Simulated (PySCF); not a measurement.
Gas-phase reaction: 3 GeH4 + 2 SiH + 2 H3SiNH2 ⇌ 3 H3SiGeH3 + SiH2(NH2)2

Energies from PySCF, thermal terms from the rigid-rotor harmonic-oscillator model, ideal gas at 1 bar. † marks an energy on the PBE0/def2-TZVP geometry and frequencies; other levels use their own. Open shells (unrestricted): SiH (multiplicity 2); the rest are closed-shell singlets. Spin-orbit splitting is ignored; it lowers the true energy and changes the entropy of SiH. Ge: all electrons, no relativistic terms. H3SiNH2, SiH2(NH2)2: computed as isolated molecules; such fragments, hydroxides, amides, oligomers or adducts are transient or little studied in the gas.

r2SCAN/def2-TZVP† gives ΔH°(298 K) = -743 kJ.

### Question
What do BLYP/def2-TZVP†, PBE0/def2-TZVP, M06-2X/def2-TZVP† give?

### Answer
BLYP/def2-TZVP†: -640 kJ; PBE0/def2-TZVP: -727 kJ; M06-2X/def2-TZVP†: -700 kJ. For scale, ΔH°(298 K) is -743 kJ at this level, -709 kJ at ωB97M-V/def2-TZVP†, and runs from -829 to -558 kJ over the 20 levels computed.
